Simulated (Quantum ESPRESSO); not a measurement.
# Worked example: self-consistent single point of CdPd (P1, 2 atoms in the cell) in Quantum ESPRESSO

Method of the run: LDA (PZ), GBRV 1.5 ultrasoft (LDA) pseudopotentials (plane waves; Quantum ESPRESSO 7.5).

Input:

```fortran
&CONTROL
 calculation = 'scf',
 prefix = 'scf',
 outdir = './tmp',
 pseudo_dir = './',
 tprnfor = .true.,
 tstress = .true.,
/
&SYSTEM
 ibrav = 0,
 nat = 2,
 ntyp = 2,
 ecutwfc = 40,
 ecutrho = 320,
 occupations = 'smearing',
 smearing = 'fermi-dirac',
 degauss = 0.0073499,
/
&ELECTRONS
 conv_thr = 1.0d-10,
 mixing_beta = 0.4,
/
ATOMIC_SPECIES
Cd   112.4140  cd_lda_v1.uspp.F.UPF
Pd   106.4200  pd_lda_v1.4.uspp.F.UPF
CELL_PARAMETERS {angstrom}
   3.037260000     0.000000000     0.000000000
   0.000000000     3.037260000     0.000000000
   0.000000000     0.000000000     3.693490000
ATOMIC_POSITIONS {crystal}
Cd   -0.010896000    0.008401000   -0.000420000
Pd    0.510896000    0.491599000    0.500420000
K_POINTS {automatic}
9 9 8  0 0 0
```

Output (repeated stretches shortened):

```
     G-vector sticks info
     --------------------
     sticks:   dense  smooth     PW     G-vecs:    dense   smooth      PW
     Sum         845     421    137                22219     7905    1415

     bravais-lattice index     =            0
     lattice parameter (alat)  =       5.7396  a.u.
     unit-cell volume          =     229.9310 (a.u.)^3
     number of atoms/cell      =            2
     number of atomic types    =            2
     number of electrons       =        28.00
     number of Kohn-Sham states=           18
     kinetic-energy cutoff     =      40.0000  Ry
     charge density cutoff     =     320.0000  Ry
     scf convergence threshold =      1.0E-10
     mixing beta               =       0.4000
     number of iterations used =            8  plain     mixing
     Exchange-correlation=  SLA  PZ   NOGX NOGC
                           (   1   1   0   0   0   0   0)

     crystal axes: (cart. coord. in units of alat)
               a(1) = (   1.000000   0.000000   0.000000 )
               a(2) = (   0.000000   1.000000   0.000000 )
               a(3) = (   0.000000   0.000000   1.216060 )

     reciprocal axes: (cart. coord. in units 2 pi/alat)
               b(1) = (  1.000000  0.000000  0.000000 )
               b(2) = (  0.000000  1.000000  0.000000 )
               b(3) = (  0.000000  0.000000  0.822328 )

     ./cd_lda_v1.uspp.F.UPF
     Pseudo is Ultrasoft + core correction, Zval = 12.0
     Using radial grid of  889 points,  6 beta functions with:
     Q(r) pseudized with  6 coefficients,  rinner =    1.000   1.000   1.000
                                                       1.000   1.000

     ./pd_lda_v1.4.uspp.F.UPF
     Pseudo is Ultrasoft + core correction, Zval = 16.0
     Using radial grid of  887 points,  6 beta functions with:
     Q(r) pseudized with  8 coefficients,  rinner =    1.130   1.130   1.130
                                                       1.130   1.130

     atomic species   valence    mass     pseudopotential
     Cd               12.00   112.41400     Cd( 1.00)
     Pd               16.00   106.42000     Pd( 1.00)

     No symmetry found

   Cartesian axes

     site n.     atom                  positions (alat units)
         1        Cd     tau(   1) = (  -0.0108960   0.0084010  -0.0005107  )
         2        Pd     tau(   2) = (   0.5108960   0.4915990   0.6085407  )

     number of k points=   325  Fermi-Dirac smearing, width (Ry)=  0.0073

     Number of k-points >= 100: set verbosity='high' to print them.

     Dense  grid:    22219 G-vectors     FFT dimensions: (  36,  36,  40)

     Smooth grid:     7905 G-vectors     FFT dimensions: (  24,  24,  30)

     Initial potential from superposition of free atoms

     starting charge      27.0000, renormalised to      28.0000

     negative rho (up, down):  9.608E-02 0.000E+00

     Self-consistent Calculation

     iteration #  1     ecut=    40.00 Ry     beta= 0.40
     Davidson diagonalization with overlap
     ethr =  1.00E-02,  avg # of iterations =  2.5

     negative rho (up, down):  9.426E-02 0.000E+00

     total energy              =    -312.23609191 Ry
     estimated scf accuracy    <       3.15753705 Ry

     iteration #  2     ecut=    40.00 Ry     beta= 0.40
     Davidson diagonalization with overlap
     ethr =  1.00E-02,  avg # of iterations =  2.0

     negative rho (up, down):  9.499E-02 0.000E+00

     total energy              =    -313.18769989 Ry
     estimated scf accuracy    <       1.40068129 Ry

     iteration #  3     ecut=    40.00 Ry     beta= 0.40
     Davidson diagonalization with overlap
     ethr =  5.00E-03,  avg # of iterations =  2.0

     negative rho (up, down):  9.519E-02 0.000E+00

     total energy              =    -313.37284198 Ry
     estimated scf accuracy    <       0.01983408 Ry

   [... 7 blocks of this kind left out ...]

     iteration # 11     ecut=    40.00 Ry     beta= 0.40
     Davidson diagonalization with overlap
     ethr =  1.67E-11,  avg # of iterations =  4.7

     negative rho (up, down):  9.576E-02 0.000E+00

     total energy              =    -313.37773824 Ry
     estimated scf accuracy    <          2.4E-10 Ry

     iteration # 12     ecut=    40.00 Ry     beta= 0.40
     Davidson diagonalization with overlap
     ethr =  8.40E-13,  avg # of iterations =  3.9

     negative rho (up, down):  9.576E-02 0.000E+00

     End of self-consistent calculation

     Number of k-points >= 100: set verbosity='high' to print the bands.

     the Fermi energy is    15.1996 ev

!    total energy              =    -313.37773824 Ry
     estimated scf accuracy    <          8.7E-12 Ry
     smearing contrib. (-TS)   =      -0.00146267 Ry
     internal energy E=F+TS    =    -313.37627556 Ry

     The total energy is F=E-TS. E is the sum of the following terms:
     one-electron contribution =     -67.03723004 Ry
     hartree contribution      =      59.15986431 Ry
     xc contribution           =     -70.17700479 Ry
     ewald contribution        =    -235.32190504 Ry

     convergence has been achieved in  12 iterations

     negative rho (up, down):  9.576E-02 0.000E+00

     Forces acting on atoms (cartesian axes, Ry/au):

     atom    1 type  1   force =     0.00927894   -0.00720360    0.00067080
     atom    2 type  2   force =    -0.00927894    0.00720360   -0.00067080

     Total force =     0.016640     Total SCF correction =     0.000003

     negative rho (up, down):  9.576E-02 0.000E+00
          total   stress  (Ry/bohr**3)                   (kbar)     P=      -82.83
  -0.00057620  -0.00001406   0.00000145          -84.76       -2.07        0.21
  -0.00001406  -0.00057224  -0.00000112           -2.07      -84.18       -0.17
   0.00000145  -0.00000112  -0.00054086            0.21       -0.17      -79.56

   JOB DONE.
```

The run converged in 12 iterations.

The starting cell comes from a database of computed structures (which also holds hypothetical and non-ambient phases and stackings), without a prior relaxation at this level. Its atoms were displaced at random from the sites of space group no. 123. Spin polarisation is off. With a pressure of about -8 GPa the cell is away from its equilibrium volume at this level.

Cost on one core of a shared machine: roughly 60 s.
